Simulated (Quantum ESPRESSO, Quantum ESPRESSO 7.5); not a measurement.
## Complex bands of RbZnCl3 (cubic perovskite type) under compression and tension

Aim: the equilibrium lattice constant of RbZnCl3 (cubic perovskite type), and how gap and tunnelling decay along [001] change around it.

Method: plane-wave DFT, PBE, GBRV ultrasoft pseudopotentials, in Quantum ESPRESSO 7.5.

Most raw output is cut from this account.

The structure was built from a prototype and need not be the compound's stable phase.

## 1. Set-up

Symmetry: Pm-3m, No. 221, cubic system. Conventional cell: a = 4.826 Å, b = 4.826 Å, c = 4.826 Å, α = 90.00°, β = 90.00°, γ = 90.00°. Nearest to Rb lie 12 Cl at 3.41 Å. Nearest to Cl lie 2 Zn at 2.41 Å and 4 Rb at 3.41 Å. Zn has 6 Cl at 2.41 Å nearest. Farther neighbours and most contacts between anions are not listed.

## 2. SCF with pw.x, a = 4.826 Å

pwcond needs a cell whose third axis lies along the current and stands perpendicular to the other two.

a0.scf.in reads:

```
&control
  prefix = 'a0.scf'
  outdir = './out'
  pseudo_dir = './pseudo'
  calculation = 'scf'
  tprnfor = .true.
/
&system
  ibrav = 0
  nat = 5
  ntyp = 3
  ecutwfc = 40
  ecutrho = 200
  occupations = 'fixed'
  nbnd = 29
/
&electrons
  conv_thr = 1e-09
  mixing_beta = 0.6
  electron_maxstep = 120
/
ATOMIC_SPECIES
  Rb  85.4678  rb_pbe_v1.uspp.F.UPF
  Cl  35.4500  cl_pbe_v1.4.uspp.F.UPF
  Zn  65.3800  zn_pbe_v1.uspp.F.UPF
CELL_PARAMETERS angstrom
  4.82600000000000 0.00000000000000 0.00000000000000
  0.00000000000000 4.82600000000000 0.00000000000000
  0.00000000000000 0.00000000000000 4.82600000000000
ATOMIC_POSITIONS crystal
  Rb  0.000000000000 0.000000000000 0.000000000000
  Cl  0.500000000000 0.500000000000 0.000000000000
  Zn  0.500000000000 0.500000000000 0.500000000000
  Cl  0.500000000000 0.000000000000 0.500000000000
  Cl  0.000000000000 0.500000000000 0.500000000000
K_POINTS automatic
  6 6 6 0 0 0
```

Command:

```bash
> OMP_NUM_THREADS=1 mpirun -n 4 pw.x -nk 4 -in a0.scf.in > a0.scf.out
```

Elapsed: 14 s, on 4 MPI ranks of Intel Xeon Platinum 8488C (Sapphire Rapids), shared host; peak memory 0.43 GiB; 55 s of CPU time.

Numbers from this step:

| Item | Value |
| --- | --- |
| free energy | -8368.7451 eV |
| valence top, on the run's zero | 4.528 eV |
| conduction bottom, on the run's zero | 6.243 eV |
| gap by band count | 1.715 eV |

## 3. Complex bands with pwcond.x, a = 4.826 Å

ikind = 0 solves one period of the crystal for all kz, real and complex, at each energy and k across. ewind and epsproj trim the two-dimensional plane-wave basis; nz1 sets the subslabs.

a0.cbs.in reads:

```
&inputcond
  outdir = './out'
  prefixl = 'a0.scf'
  band_file = 'a0.cbs'
  ikind = 0
  ewind = 4.0
  epsproj = 1e-05
  nz1 = 7
  energy0 = 7.02
  denergy = -0.27
/
3
  0.00000000 0.00000000 1.00000000
  0.50000000 0.00000000 1.00000000
  0.50000000 0.50000000 1.00000000
31
```

Command:

```bash
> OMP_NUM_THREADS=1 mpirun -n 4 pwcond.x -in a0.cbs.in > a0.cbs.out
```

The job ended after 3.3 min (4 MPI ranks; peak memory 0.41 GiB).

Numbers from this step:

```
peak of the smallest κ at the zone centre : 0.21 Å⁻¹
energy of the peak at the zone centre     : 0.54 eV
peak of the smallest κ at (1/2, 0)        : 0.609 Å⁻¹
peak of the smallest κ at (1/2, 1/2)      : 0.364 Å⁻¹
```

K across = (0, 0) in the cell's reciprocal vectors; values within 0.0025 1/Å of each other count once, columns are sorted by size at each energy, a dash where no further value was kept. Im kz of the slowest decaying states against energy, zero at the highest filled level of the SCF mesh:

```
energy (eV)  decay 1 (Å⁻¹)  decay 2 (Å⁻¹)  decay 3 (Å⁻¹)
      -1.08          0.318          0.572           1.02
      -0.81          0.089          0.245          0.308
      -0.54          0.376          0.467          0.547
      -0.27          0.143          0.347          0.443
       0.00          0.187          0.455          0.486
       0.27          0.206          0.514          0.524
       0.54           0.21           0.52          0.536
       0.81            0.2          0.516          0.551
       1.08          0.179          0.513           0.56
       1.35          0.143          0.509          0.566
       1.62          0.076          0.505          0.569
       1.89            0.5          0.569          0.621
       2.16          0.494          0.567          0.623
       2.43          0.487          0.562          0.622
       2.70          0.478          0.556           0.62
       2.97          0.467          0.548          0.615
       3.24          0.454          0.537          0.609
       3.51           0.44          0.525          0.601
       3.78          0.423          0.511          0.591
       4.05          0.404          0.495          0.579
       4.32          0.382          0.477          0.566
       4.59          0.357          0.456          0.551
       4.86           0.04          0.327          0.433
       5.13          0.096          0.292          0.406
       5.40          0.124          0.249          0.376
       5.67          0.141          0.193          0.341
       5.94          0.101          0.152          0.299
       6.21          0.158          0.247          0.287
       6.48           0.16          0.175          0.202
       6.75          0.158           0.34          0.558
       7.02          0.151          0.293          0.478
```

K across = (1/2, 0) in the cell's reciprocal vectors; values within 0.0025 1/Å of each other count once, columns are sorted by size at each energy, a dash where no further value was kept. Im kz of the slowest decaying states against energy, zero at the highest filled level of the SCF mesh:

```
energy (eV)  decay 1 (Å⁻¹)  decay 2 (Å⁻¹)  decay 3 (Å⁻¹)
      -1.08          0.184          0.393          0.571
      -0.81          0.079          0.443          0.505
      -0.54          0.297          0.542          0.573
      -0.27          0.404          0.603          0.621
       0.00           0.05          0.149          0.475
       0.27          0.201          0.286          0.528
       0.54          0.271          0.365          0.569
       0.81          0.324          0.422          0.602
       1.08          0.367          0.465           0.63
       1.35          0.405            0.5          0.652
       1.62          0.441          0.528          0.671
       1.89          0.477           0.55          0.686
       2.16          0.514          0.569          0.699
       2.43          0.555          0.583          0.709
       2.70          0.595          0.606          0.687
       3.24          0.609          0.615          0.703
       3.51          0.565          0.612          0.686
       3.78          0.501          0.613          0.669
       4.05          0.424           0.61           0.65
       4.32          0.334          0.604          0.631
       4.59           0.22          0.595           0.61
       4.86          0.582          0.588          0.678
       5.13          0.564          0.668              -
       5.40          0.539          0.545          0.652
       5.67          0.511           0.52          0.634
       5.94          0.481          0.491          0.615
       6.21          0.448          0.456          0.586
       6.48          0.411          0.416          0.552
       6.75          0.368          0.515          0.541
       7.02          0.043          0.307          0.318
```

K across = (1/2, 1/2) in the cell's reciprocal vectors; values within 0.0025 1/Å of each other count once, columns are sorted by size at each energy, a dash where no further value was kept. Im kz of the slowest decaying states against energy, zero at the highest filled level of the SCF mesh:

```
energy (eV)  decay 1 (Å⁻¹)  decay 2 (Å⁻¹)  decay 3 (Å⁻¹)
      -1.08          0.463           1.04           1.10
      -0.81          0.502           1.01           1.06
      -0.27          0.555          0.702          0.896
       0.00           0.01          0.051          0.111
       0.54          0.192          0.315          0.601
       0.81           0.23          0.363           0.61
       1.35          0.283          0.427           0.62
       1.62          0.303          0.448          0.622
       1.89          0.319          0.463          0.622
       2.43          0.344          0.482          0.618
       2.70          0.352          0.485          0.612
       3.24          0.362          0.484          0.597
       3.51          0.364          0.478          0.587
       4.05          0.361          0.458          0.561
       4.32          0.355          0.443          0.545
       4.59          0.346          0.424          0.527
       5.13          0.315          0.373          0.484
       5.40          0.292          0.339          0.458
       5.94          0.213          0.237          0.395
       6.21          0.135          0.146          0.356
       6.75          0.209          0.252          0.665
       7.02          0.156          0.171           0.63
```

## 4. Self-consistent run, a = 4.98 Å

a1.scf.in is the input of step 2 with these lines changed:

```diff
@@ -1,3 +1,3 @@
 &control
-  prefix = 'a0.scf'
+  prefix = 'a1.scf'
   outdir = './out'
@@ -26,5 +26,5 @@
 CELL_PARAMETERS angstrom
-  4.82600000000000 0.00000000000000 0.00000000000000
-  0.00000000000000 4.82600000000000 0.00000000000000
-  0.00000000000000 0.00000000000000 4.82600000000000
+  4.98000000000000 0.00000000000000 0.00000000000000
+  0.00000000000000 4.98000000000000 0.00000000000000
+  0.00000000000000 0.00000000000000 4.98000000000000
 ATOMIC_POSITIONS crystal
```

Command:

```bash
> OMP_NUM_THREADS=1 mpirun -n 4 pw.x -nk 4 -in a1.scf.in > a1.scf.out
```

Elapsed: 11 s, on 4 MPI ranks; peak memory 0.45 GiB.

Read from the output:

| Property | Result |
| --- | --- |
| free energy | -8368.9321 eV |
| valence top, on the run's zero | 3.429 eV |
| conduction bottom, on the run's zero | 4.880 eV |
| gap by band count | 1.451 eV |

## 5. Complex band structure, a = 4.98 Å

a1.cbs.in is the input of step 3 with these lines changed:

```diff
@@ -2,4 +2,4 @@
   outdir = './out'
-  prefixl = 'a0.scf'
-  band_file = 'a0.cbs'
+  prefixl = 'a1.scf'
+  band_file = 'a1.cbs'
   ikind = 0
```

Command:

```bash
> OMP_NUM_THREADS=1 mpirun -n 4 pwcond.x -in a1.cbs.in > a1.cbs.out
```

Wall time 5.4 min (4 MPI ranks); peak memory 0.56 GiB.

Read from the output:

```
peak of the smallest κ at the zone centre : 0.183 Å⁻¹
energy of the peak at the zone centre     : 0.27 eV
peak of the smallest κ at (1/2, 1/2)      : 0.396 Å⁻¹
```

K across = (0, 0) in the cell's reciprocal vectors; values within 0.0025 1/Å of each other count once, columns are sorted by size at each energy, a dash where no further value was kept. Table of Im kz of the slowest decaying states by energy, zero at the highest filled level of the SCF mesh:

```
energy (eV)  decay 1 (Å⁻¹)  decay 2 (Å⁻¹)  decay 3 (Å⁻¹)
      -1.08          0.229          0.308          0.493
      -0.81           0.34          0.546           1.01
      -0.27          0.112          0.296          0.424
       0.00          0.164          0.433          0.483
       0.54          0.183          0.528          0.547
       0.81          0.168          0.526          0.565
       1.35          0.075          0.521          0.586
       1.62          0.518           0.59          0.631
       1.89          0.512          0.591          0.639
       2.43          0.497          0.587          0.645
       2.70          0.487          0.581          0.644
       3.24          0.461          0.564          0.636
       3.51          0.444          0.552          0.629
       4.05          0.404          0.524           0.61
       4.32           0.03          0.379          0.506
       4.59            0.1           0.35          0.487
       5.13          0.152          0.275           0.44
       5.40          0.165          0.223          0.412
       5.94          0.179          0.342          0.399
       6.21           0.18          0.297          0.344
       6.75          0.156          0.172          0.179
       7.02          0.163          0.341          0.533
```

## 6. SCF with pw.x, a = 5.134 Å

a2.scf.in is the input of step 4 with these lines changed:

```diff
@@ -1,3 +1,3 @@
 &control
-  prefix = 'a1.scf'
+  prefix = 'a2.scf'
   outdir = './out'
@@ -26,5 +26,5 @@
 CELL_PARAMETERS angstrom
-  4.98000000000000 0.00000000000000 0.00000000000000
-  0.00000000000000 4.98000000000000 0.00000000000000
-  0.00000000000000 0.00000000000000 4.98000000000000
+  5.13400000000000 0.00000000000000 0.00000000000000
+  0.00000000000000 5.13400000000000 0.00000000000000
+  0.00000000000000 0.00000000000000 5.13400000000000
 ATOMIC_POSITIONS crystal
```

Command:

```bash
> OMP_NUM_THREADS=1 mpirun -n 4 pw.x -nk 4 -in a2.scf.in > a2.scf.out
```

Wall time 11 s (4 MPI ranks); peak memory 0.47 GiB.

This step gave:

- free energy: -8368.8671 eV
- valence top, on the run's zero: 2.525 eV
- conduction bottom, on the run's zero: 3.665 eV
- gap by band count: 1.140 eV

The run needed 10 iterations to bring the estimated error under 1e-09 Ry.

## 7. Complex band structure, a = 5.134 Å

a2.cbs.in is the input of step 5 with these lines changed:

```diff
@@ -2,4 +2,4 @@
   outdir = './out'
-  prefixl = 'a1.scf'
-  band_file = 'a1.cbs'
+  prefixl = 'a2.scf'
+  band_file = 'a2.cbs'
   ikind = 0
```

Command:

```bash
> OMP_NUM_THREADS=1 mpirun -n 4 pwcond.x -in a2.cbs.in > a2.cbs.out
```

It took 4.2 min on 4 MPI ranks; peak memory 0.44 GiB.

Read from the output:

| Item | Value |
| --- | --- |
| peak of the smallest κ at the zone centre | 0.161 Å⁻¹ |
| peak of the smallest κ at (1/2, 0) | 0.603 Å⁻¹ |
| peak of the smallest κ at (1/2, 1/2) | 0.453 Å⁻¹ |

K across = (0, 0) in the cell's reciprocal vectors; values within 0.0025 1/Å of each other count once, columns are sorted by size at each energy, a dash where no further value was kept. Table of Im kz of the slowest decaying states by energy, zero at the highest filled level of the SCF mesh:

```
energy (eV)  decay 1 (Å⁻¹)  decay 2 (Å⁻¹)  decay 3 (Å⁻¹)
      -1.08          0.349          0.395          0.525
      -0.81           0.48          0.524           1.01
      -0.27          0.097          0.278          0.412
       0.00          0.148           0.43          0.487
       0.54          0.152          0.533          0.556
       0.81          0.123          0.534          0.582
       1.35          0.531          0.605          0.635
       1.62          0.527          0.609          0.649
       1.89          0.522          0.611          0.658
       2.43          0.505          0.607          0.667
       2.70          0.494          0.602          0.667
       3.24          0.464          0.585          0.661
       3.51          0.446          0.573          0.655
       4.05          0.105            0.4          0.545
       4.32          0.139          0.372          0.528
       4.59          0.161          0.339          0.509
       5.13          0.187           0.25          0.463
       5.40          0.183          0.193          0.435
       5.94          0.195          0.368          0.427
       6.21          0.191          0.324          0.375
       6.75          0.174          0.198          0.227
       7.02          0.049          0.056           0.16
```

K across = (1/2, 0) in the cell's reciprocal vectors; values within 0.0025 1/Å of each other count once, columns are sorted by size at each energy, a dash where no further value was kept. Table of Im kz of the slowest decaying states by energy, zero at the highest filled level of the SCF mesh:

```
energy (eV)  decay 1 (Å⁻¹)  decay 2 (Å⁻¹)  decay 3 (Å⁻¹)
      -1.08          0.183          0.229          0.456
      -0.81          0.089          0.381          0.398
      -0.27          0.337          0.616          0.899
       0.00          0.078           0.22          0.444
       0.54          0.365          0.384           0.57
       0.81          0.418           0.45          0.612
       1.35          0.523          0.536          0.674
       1.62          0.564          0.583           0.69
       1.89          0.587          0.659          0.717
       2.43          0.556          0.616          0.747
       2.70          0.484          0.623          0.744
       3.24          0.322          0.628          0.711
       3.51          0.219          0.625          0.694
       4.05          0.609          0.655          0.756
       4.32          0.596          0.633          0.732
       4.59          0.579          0.611          0.708
       5.13          0.536           0.56          0.659
       5.40          0.509          0.532          0.633
       5.94            0.1          0.439          0.466
       6.21          0.106          0.393          0.427
       6.75          0.085          0.261          0.328
       7.02          0.045          0.132          0.261
```

K across = (1/2, 1/2) in the cell's reciprocal vectors; values within 0.0025 1/Å of each other count once, columns are sorted by size at each energy, a dash where no further value was kept. The Im kz of the slowest decaying states by energy, zero at the highest filled level of the SCF mesh:

```
energy (eV)  decay 1 (Å⁻¹)  decay 2 (Å⁻¹)  decay 3 (Å⁻¹)
      -1.08          0.431           1.15           1.15
      -0.81          0.497           1.08           1.12
      -0.54          0.542           0.97          0.979
      -0.27          0.509          0.574          0.822
       0.00          0.024           0.09          0.144
       0.27          0.207           0.25          0.618
       0.54          0.251          0.336          0.633
       0.81          0.285          0.393          0.643
       1.08          0.313          0.434          0.651
       1.35          0.337          0.464          0.656
       1.62          0.357          0.486          0.659
       1.89          0.374          0.502          0.659
       2.16          0.389          0.512          0.657
       2.43          0.402          0.519          0.653
       2.70          0.413          0.521          0.648
       3.24          0.431          0.515          0.631
       3.51          0.439          0.507          0.619
       3.78          0.445          0.495          0.606
       4.05           0.45           0.48          0.591
       4.32          0.453          0.461          0.573
       4.59          0.437          0.455          0.553
       4.86          0.408          0.455          0.462
       5.13          0.336          0.372          0.453
       5.40          0.116          0.328          0.447
       5.67          0.269          0.437          0.445
       5.94          0.179          0.408          0.422
       6.21          0.085          0.365          0.403
       6.48          0.146          0.312           0.38
       6.75          0.147          0.245          0.356
       7.02          0.095          0.142          0.332
```

## 8. Ground state, a = 5.288 Å

a3.scf.in is the input of step 6 with these lines changed:

```diff
@@ -1,3 +1,3 @@
 &control
-  prefix = 'a2.scf'
+  prefix = 'a3.scf'
   outdir = './out'
@@ -26,5 +26,5 @@
 CELL_PARAMETERS angstrom
-  5.13400000000000 0.00000000000000 0.00000000000000
-  0.00000000000000 5.13400000000000 0.00000000000000
-  0.00000000000000 0.00000000000000 5.13400000000000
+  5.28800000000000 0.00000000000000 0.00000000000000
+  0.00000000000000 5.28800000000000 0.00000000000000
+  0.00000000000000 0.00000000000000 5.28800000000000
 ATOMIC_POSITIONS crystal
```

Command:

```bash
> OMP_NUM_THREADS=1 mpirun -n 4 pw.x -nk 4 -in a3.scf.in > a3.scf.out
```

It took 13 s on 4 MPI ranks; peak memory 0.49 GiB; 50 s of CPU time.

Read from the output:

```
free energy                          : -8368.6248 eV
valence top, on the run's zero       : 1.736 eV
conduction bottom, on the run's zero : 2.587 eV
gap by band count                    : 0.8507 eV
```

(Continued in part 2 of 2.)

[Logs are printed without paths, hosts, clocks, repeated set-up lines and the standing remarks that a program may print on its own settings, such as how far it seeks lower states.]

[Hosts, paths, dates, database ids (printed as entryN), source tags and the programs' standing remarks are cut or masked in the printed files.]

[Maps of the electrostatic potential energy from the unnamed code leave out the sawtooth potential of an applied field or a dipole correction, so their vacuum need not be flat; planar profiles and work functions include it.]
